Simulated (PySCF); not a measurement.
Gas-phase reaction: B2H6 + 3 F2 + B3O3F3 ⇌ 3 BF3.H2O + 2 B

Energies from PySCF, thermal terms from the rigid-rotor harmonic-oscillator model, ideal gas at 1 bar. † marks an energy on the PBE0/def2-TZVP geometry and frequencies; other levels use their own. MP2 and CCSD(T) freeze the core. Open shells (unrestricted): B (multiplicity 2); the rest are closed-shell singlets. Spin-orbit splitting is ignored; it lowers the true energy and changes the entropy of B. Adducts (BF3.H2O) have no counterpoise correction, and HF, PBE, BLYP, B3LYP and PBE0 lack dispersion. BF3.H2O: computed as isolated molecules; such fragments, hydroxides, amides, oligomers or adducts are transient or little studied in the gas. MP2 isn't extrapolated to the basis-set limit. CCSD(T) isn't extrapolated to the basis-set limit.

CCSD(T)/def2-SVP† gives ΔH°(298 K) = -759 kJ.

Task: What do ωB97X-V/def2-TZVP†, MP2/def2-TZVPP†, PBE0/def2-TZVP give?

Result: ωB97X-V/def2-TZVP†: -673 kJ; MP2/def2-TZVPP†: -809 kJ; PBE0/def2-TZVP: -656 kJ. For scale, ΔH°(298 K) is -759 kJ at this level, -697 kJ at ωB97M-V/def2-TZVP†, and runs from -1017 to 218 kJ over the 18 levels computed.
